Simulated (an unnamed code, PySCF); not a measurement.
Isomers of C5H12: 1 is CC(C)(C)C, 2 is CCC(C)C; one conformer of each (the lowest of an xTB search), B3LYP-D3(BJ)/def2-TZVP minima.
Isomer 1 (charge 0, multiplicity 1):
```xyz
17

C      1.310    -0.036    -0.796
C      0.000     0.000     0.000
C      0.106    -0.948     1.201
C     -1.158    -0.444    -0.901
C     -0.257     1.428     0.497
H      2.154     0.275    -0.176
H      1.262     0.634    -1.659
H      1.517    -1.043    -1.165
H      0.925    -0.653     1.861
H     -0.816    -0.943     1.786
H      0.291    -1.974     0.875
H     -1.001    -1.461    -1.269
H     -1.255     0.214    -1.768
H     -2.106    -0.426    -0.358
H      0.555     1.771     1.141
H     -0.339     2.125    -0.340
H     -1.186     1.481     1.070
```
Isomer 2 (charge 0, multiplicity 1):
```tsv
atom	x (Å)	y (Å)	z (Å)
C	2.0208	0.5179	0.1959
C	0.8565	-0.2848	-0.3790
C	-0.4092	-0.2915	0.4877
C	-1.0042	1.1073	0.6561
C	-1.4495	-1.2510	-0.0909
H	2.9105	0.4189	-0.4287
H	1.7874	1.5813	0.2655
H	2.2792	0.1686	1.1989
H	1.1781	-1.3201	-0.5289
H	0.5996	0.1000	-1.3727
H	-0.1262	-0.6599	1.4818
H	-0.3082	1.7934	1.1398
H	-1.2707	1.5308	-0.3168
H	-1.9113	1.0747	1.2631
H	-1.7630	-0.9256	-1.0869
H	-1.0492	-2.2630	-0.1825
H	-2.3408	-1.2969	0.5384
```

No zero-point or thermal terms.

Correlated levels freeze the cores. Rows in 6-31G* carry no dispersion term and start afresh at each structure (6-31G* with six Cartesian d functions).

The values were computed with the unnamed code; PySCF for 6-31G* rows, the dispersion terms.

Problem. One of these levels gives 0.054 eV for the electronic energy of isomer 2 less that of isomer 1. Name it.
(A) PBE-D3(BJ)/def2-TZVPP
(B) wB97M-V/def2-TZVPP
(C) CCSD(T)/cc-pVDZ
(D) BP86/6-31G*

Solution. D, BP86/6-31G*. The others give 0.085 (PBE-D3(BJ)/def2-TZVPP), 0.115 (wB97M-V/def2-TZVPP), 0.129 (CCSD(T)/cc-pVDZ)
